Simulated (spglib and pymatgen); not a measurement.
Space group C2/m (No. 12); a = 39.362 Å, b = 3.978 Å, c = 11.403 Å, α = γ = 90.00°, β = 91.44°

| atom | site | symmetry | x | y | z |
|---|---|---|---|---|---|
| La | 4i | m | 0.1041 | 0.0000 | 0.0120 |
| La | 4i | m | 0.3671 | 0.0000 | 0.3471 |
| Ho | 4i | m | 0.2979 | 0.5000 | 0.0580 |
| Ho | 4i | m | 0.4620 | 0.0000 | 0.2712 |
| Ho | 4i | m | 0.1577 | 0.5000 | 0.3015 |
| Ho | 4i | m | 0.2639 | 0.0000 | 0.3519 |
| Ho | 4i | m | 0.0693 | 0.0000 | 0.3604 |
| Ho | 2a | 2/m | 0.0000 | 0.0000 | 0.0000 |
| S | 4i | m | 0.0872 | 0.0000 | 0.7517 |
| S | 4i | m | 0.1890 | 0.0000 | 0.6919 |
| S | 4i | m | 0.2799 | 0.0000 | 0.5901 |
| S | 4i | m | 0.4457 | 0.0000 | 0.4954 |
| S | 4i | m | 0.1344 | 0.0000 | 0.4529 |
| S | 4i | m | 0.0929 | 0.5000 | 0.2127 |
| S | 4i | m | 0.4533 | 0.0000 | 0.0315 |
| S | 4i | m | 0.3505 | 0.0000 | 0.0912 |
| S | 4i | m | 0.1685 | 0.0000 | 0.1519 |
| S | 4i | m | 0.0077 | 0.0000 | 0.2389 |
| S | 4i | m | 0.2553 | 0.0000 | 0.1189 |

**Question.** Compute the powder pattern for Mo Kα radiation (λ = 0.71073 Å).

**Answer.** Simulated powder pattern, Mo Kα, λ = 0.71073 Å (kinematic, ideal powder, no thermal factors, no anomalous dispersion; the 30 strongest lines at most, above 1 %, up to 2θ = 45°):

```json
[
 {"2θ (°)": "7.25", "d (Å)": "5.624", "I/Imax (%)": "28", "hkl": "(601)"},
 {"2θ (°)": "10.73", "d (Å)": "3.800", "I/Imax (%)": "77", "hkl": "(003)"},
 {"2θ (°)": "10.90", "d (Å)": "3.742", "I/Imax (%)": "24", "hkl": "(-1 1 1)"},
 {"2θ (°)": "11.05", "d (Å)": "3.691", "I/Imax (%)": "100", "hkl": "(10 0 1)"},
 {"2θ (°)": "11.32", "d (Å)": "3.603", "I/Imax (%)": "24", "hkl": "(311)"},
 {"2θ (°)": "11.61", "d (Å)": "3.515", "I/Imax (%)": "17", "hkl": "(403)"},
 {"2θ (°)": "12.00", "d (Å)": "3.401", "I/Imax (%)": "65", "hkl": "(-5 1 1)"},
 {"2θ (°)": "12.45", "d (Å)": "3.277", "I/Imax (%)": "47", "hkl": "(-10 0 2)"},
 {"2θ (°)": "12.57", "d (Å)": "3.247", "I/Imax (%)": "61", "hkl": "(112)+(710)"},
 {"2θ (°)": "13.61", "d (Å)": "2.998", "I/Imax (%)": "20", "hkl": "(512)"},
 {"2θ (°)": "14.27", "d (Å)": "2.861", "I/Imax (%)": "66", "hkl": "(-9 1 1)"},
 {"2θ (°)": "14.53", "d (Å)": "2.811", "I/Imax (%)": "22", "hkl": "(204)+(12 0 2)"},
 {"2θ (°)": "15.13", "d (Å)": "2.699", "I/Imax (%)": "17", "hkl": "(-3 1 3)+(10 0 3)"},
 {"2θ (°)": "15.36", "d (Å)": "2.660", "I/Imax (%)": "60", "hkl": "(11 1 0)"},
 {"2θ (°)": "16.43", "d (Å)": "2.487", "I/Imax (%)": "31", "hkl": "(-7 1 3)"},
 {"2θ (°)": "17.93", "d (Å)": "2.281", "I/Imax (%)": "15", "hkl": "(10 0 4)"},
 {"2θ (°)": "18.68", "d (Å)": "2.190", "I/Imax (%)": "24", "hkl": "(15 1 0)"},
 {"2θ (°)": "18.85", "d (Å)": "2.171", "I/Imax (%)": "16", "hkl": "(-6 0 5)"},
 {"2θ (°)": "18.94", "d (Å)": "2.160", "I/Imax (%)": "57", "hkl": "(11 1 3)"},
 {"2θ (°)": "19.24", "d (Å)": "2.127", "I/Imax (%)": "14", "hkl": "(714)"},
 {"2θ (°)": "19.82", "d (Å)": "2.065", "I/Imax (%)": "42", "hkl": "(-9 1 4)"},
 {"2θ (°)": "20.53", "d (Å)": "1.995", "I/Imax (%)": "16", "hkl": "(-10 0 5)"},
 {"2θ (°)": "20.58", "d (Å)": "1.989", "I/Imax (%)": "51", "hkl": "(020)"},
 {"2θ (°)": "20.75", "d (Å)": "1.973", "I/Imax (%)": "32", "hkl": "(115)"},
 {"2θ (°)": "21.03", "d (Å)": "1.947", "I/Imax (%)": "30", "hkl": "(-20 0 1)"},
 {"2θ (°)": "21.55", "d (Å)": "1.901", "I/Imax (%)": "15", "hkl": "(-17 1 2)"},
 {"2θ (°)": "23.27", "d (Å)": "1.762", "I/Imax (%)": "22", "hkl": "(023)"},
 {"2θ (°)": "23.42", "d (Å)": "1.751", "I/Imax (%)": "30", "hkl": "(10 2 1)"},
 {"2θ (°)": "24.13", "d (Å)": "1.700", "I/Imax (%)": "19", "hkl": "(-10 2 2)+(12 2 0)"},
 {"2θ (°)": "29.60", "d (Å)": "1.391", "I/Imax (%)": "22", "hkl": "(-20 2 1)"}
]
```

The structure is the DFT-relaxed one (GGA, GGA+U or r2SCAN) of Materials Project entry mp-1199201. Analysis: spglib and pymatgen, 0.01 Å.
